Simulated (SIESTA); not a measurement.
## Input and output of a self-consistent single point for CdS (P3m1, 4 atoms in the cell) (SIESTA)

Method: GGA PBEsol, numerical atomic orbitals DZP, PseudoDojo PBEsol standard norm-conserving potentials (rewritten from UPF to PSML) run with SIESTA.

The input file:

```
# files in the folder: Cd.psml S.psml (PseudoDojo PBEsol standard)
SystemName  CdS
SystemLabel CdS

NumberOfAtoms                4
NumberOfSpecies              2
%block ChemicalSpeciesLabel
  1 48 Cd
  2 16 S
%endblock ChemicalSpeciesLabel
LatticeConstant              1.0 Ang
%block LatticeVectors
     2.076210000   -3.596101000    0.000000000
     2.076210000    3.596101000    0.000000000
     0.000000000    0.000000000    6.740160000
%endblock LatticeVectors
AtomicCoordinatesFormat      Fractional
%block AtomicCoordinatesAndAtomicSpecies
     0.666667000    0.333333000    0.507418000  1
     0.333333000    0.666667000    0.000000000  1
     0.666667000    0.333333000    0.877000000  2
     0.333333000    0.666667000    0.377000000  2
%endblock AtomicCoordinatesAndAtomicSpecies

XC.functional                GGA
XC.authors                   PBEsol
PAO.BasisSize                DZP
PAO.EnergyShift              0.005 Ry
MeshCutoff                   300 Ry
%block kgrid.MonkhorstPack
    6   0   0  0.0
    0   6   0  0.0
    0   0   3  0.0
%endblock kgrid.MonkhorstPack
OccupationFunction           FD
ElectronicTemperature        232.09 K

MaxSCFIterations             150
SCF.Mixer.Method             Broyden
SCF.Mixer.Weight             0.1
SCF.Mixer.History            8
SCF.DM.Tolerance             1.0E-04
Diag.ParallelOverK           true
WriteForces                  true
```

Output, abridged:

```
reinit: Reading from file input.fdf

reinit: System Name: CdS
reinit: System Label: CdS

coor:   Atomic-coordinates input format  =     Fractional

siesta: Atomic coordinates (Bohr) and species
siesta:      3.92347  -2.26522   6.46301  1        1
siesta:      3.92347   2.26522   0.00000  1        2
siesta:      3.92347  -2.26522  11.17040  2        3
siesta:      3.92347   2.26522   4.80187  2        4

siesta: System type = bulk

initatomlists: Number of atoms, orbitals, and projectors:      4    64    72

siesta: ******************** Simulation parameters ****************************
redata: Spin configuration                          = none
redata: Time-Reversal Symmetry                      = T
redata: Number of Atomic Species                    =        2
redata: Mesh Cutoff                                 =   300.0000 Ry
redata: Net charge of the system                    =     0.0000 |e|
redata: Min. number of SCF Iter                     =        0
redata: Max. number of SCF Iter                     =      150
redata: SCF convergence failure will abort job
redata: SCF mix quantity                            = Hamiltonian
redata: Mix DM or H after convergence               =   F
redata: Recompute H after scf cycle                 =   F
redata: Mix DM in first SCF step                    =   T
redata: No kicks to SCF
redata: DM Mixing Weight for Kicks                  =     0.5000
redata: Require Harris convergence for SCF          =   F
redata: Harris energy tolerance for SCF             =     0.000100 eV
redata: Require DM convergence for SCF              =   T
redata: DM tolerance for SCF                        =     0.000100
redata: Require EDM convergence for SCF             =   F
redata: EDM tolerance for SCF                       =     0.001000 eV
redata: Require H convergence for SCF               =   T
redata: Hamiltonian tolerance for SCF               =     0.001000 eV
redata: Require (free) Energy convergence for SCF   =   F
redata: (free) Energy tolerance for SCF             =     0.000100 eV
redata: Using DFT-D3 dispersion                     =   F
redata: Using Saved Data (generic)                  =   F
redata: Method of Calculation                       = Diagonalization
redata: Electronic Temperature                      =   232.0900 K
redata: Number of TDED substeps                     =        3
redata: Dynamics option                             = Single-point calculation
redata: Save all siesta data in one NC              =   F
redata: ***********************************************************************

%block SCF.Mixers
  Broyden
%endblock SCF.Mixers

%block SCF.Mixer.Broyden
  # Mixing method
  method broyden

  # Mixing options
  weight 0.1000
  weight.linear 0.1000
  weight.prime 0.1000
  history 8
%endblock SCF.Mixer.Broyden

DM_history_depth set to one: no extrapolation allowed by default for geometry relaxation
Size of DM history Fstack: 1
Total number of electrons:    52.000000
Total ionic charge:    52.000000

* ProcessorY, Blocksize:    1  65

* Orbital distribution balance (max,min):    64    64

k-point displ. along   1 input, could be:     0.00    0.50
k-point displ. along   2 input, could be:     0.00    0.50
 Kpoints in:           72 . Kpoints trimmed:           60

siesta: k-grid: Number of k-points = 60
siesta: k-points from Monkhorst-Pack grid
siesta: k-cutoff (effective) =    10.110 Ang
siesta: k-point supercell and displacements
siesta: k-grid:     6     0     0      0.000
siesta: k-grid:     0     6     0      0.000
siesta: k-grid:     0     0     3      0.000

diag: Algorithm                                     = D&C
diag: Parallel over k                               =   F
diag: Use parallel 2D distribution                  =   F
diag: Parallel block-size                           = 65
diag: Parallel distribution                         =     1 x     1
diag: Used triangular part                          = Lower
diag: Absolute tolerance                            =  0.100E-15
diag: Orthogonalization factor                      =  0.100E-05
diag: Memory factor                                 =  1.0000

superc: Internal auxiliary supercell:     5 x     5 x     3  =      75
superc: Number of atoms, orbitals, and projectors:    300   4800   5400

                        Single-point calculation

superc: Internal auxiliary supercell:     5 x     5 x     3  =      75
superc: Number of atoms, orbitals, and projectors:    300   4800   5400

outcell: Unit cell vectors (Ang):
        2.076210   -3.596101    0.000000
        2.076210    3.596101    0.000000
        0.000000    0.000000    6.740160

outcell: Cell vector modules (Ang)   :    4.152420    4.152420    6.740160
outcell: Cell angles (23,13,12) (deg):     90.0000     90.0000    120.0000
outcell: Cell volume (Ang**3)        :    100.6476
new_DM -- step:     1
Initializing Density Matrix...

Attempting to read DM from file... Failed...
DM filled with atomic data:

InitMesh: MESH = 40 x 40 x 72 = 115200
InitMesh: Mesh cutoff (required, used) =   300.000   315.375 Ry

stepf: Fermi-Dirac step function

        iscf     Eharris(eV)        E_KS(eV)     FreeEng(eV)     dDmax    Ef(eV) dHmax(eV)
   scf:    1   -10118.049173   -10130.983676   -10130.983676  1.592379 -4.245901  9.810100
   scf:    2   -10134.720221   -10132.941322   -10132.941322  0.098390 -4.107566  7.340952
   scf:    3   -10136.242411   -10135.260274   -10135.260274  0.273977 -3.972203  0.484671
   scf:    4   -10135.261981   -10135.261169   -10135.261169  0.002620 -3.989591  0.426649
   scf:    5   -10135.268879   -10135.266508   -10135.266508  0.016156 -4.399282  0.297897
   scf:    6   -10135.269708   -10135.268891   -10135.268891  0.012808 -4.166228  0.041800
   scf:    7   -10135.268372   -10135.268697   -10135.268697  0.006116 -4.201735  0.118279
   scf:    8   -10135.269149   -10135.268934   -10135.268934  0.001739 -4.193607  0.082246
   scf:    9   -10135.269297   -10135.269154   -10135.269154  0.003299 -4.178105  0.014128
   scf:   10   -10135.269166   -10135.269162   -10135.269162  0.000819 -4.175227  0.002071
   scf:   11   -10135.269162   -10135.269162   -10135.269162  0.000075 -4.175794  0.000784

SCF Convergence by DM+H criterion
max |DM_out - DM_in|         :     0.0000754546
max |H_out - H_in|      (eV) :     0.0007839998
SCF cycle converged after 11 iterations

Using DM_out to compute the final energy and forces

siesta: E_KS(eV) =           -10135.2692

siesta: E_KS - E_eggbox =    -10135.2692

siesta: Atomic forces (eV/Ang):
     1   -0.000000   -0.000027   -0.384750
     2    0.000000    0.000024    0.091625
     3    0.000000   -0.000003    0.222419
     4   -0.000000    0.000006    0.074570
   Tot    0.000000   -0.000000    0.003864
   Max    0.384750
   Res    0.132746    sqrt( Sum f_i^2 / 3N )
   Max    0.384750    constrained

Stress tensor Voigt[x,y,z,yz,xz,xy] (kbar):       18.33       18.17        8.38        0.00       -0.00       -0.00
(Free)E + p*V (eV/cell)   -10136.2090
Target enthalpy (eV/cell)   -10135.2692

siesta: Program's energy decomposition (eV):
siesta: Ebs     =     -1627.272312
siesta: Eions   =     14774.170351
siesta: Ena     =      2212.970303
siesta: Ekin    =      3556.260482
siesta: Enl     =       300.232428
siesta: Eso     =         0.000000
siesta: Edftu   =         0.000000
siesta: DEna    =        48.453648
siesta: DUscf   =         1.576138
siesta: DUext   =         0.000000
siesta: Ex      =     -1386.311142
siesta: Ec      =       -94.280669
siesta: Exc     =     -1480.591811
siesta: Eharris =    -10135.269162
siesta: Etot    =    -10135.269162
siesta: FreeEng =    -10135.269162

siesta: Atomic forces (eV/Ang):
siesta:      1   -0.000000   -0.000027   -0.384750
siesta:      2    0.000000    0.000024    0.091625
siesta:      3    0.000000   -0.000003    0.222419
siesta:      4   -0.000000    0.000006    0.074570
siesta: ----------------------------------------
siesta:    Tot    0.000000   -0.000000    0.003864

siesta: Stress tensor (static) (eV/Ang**3):
siesta:     0.011442   -0.000000   -0.000000
siesta:    -0.000000    0.011343    0.000000
siesta:    -0.000000    0.000000    0.005230

siesta: Cell volume =        100.647586 Ang**3

siesta: Pressure (static):
siesta:                Solid            Molecule  Units
siesta:          -0.00010171         -0.00010809  Ry/Bohr**3
siesta:          -0.00933821         -0.00992428  eV/Ang**3
siesta:         -14.96146137        -15.90044988  kBar
```

The run converged in 11 iterations.

The starting cell has typed, rounded lattice constants, without a prior relaxation at this level. Its lattice was rescaled by up to half a per cent. One atom was moved a little off its site on purpose. Values carry the incompleteness of an atom-centred basis.
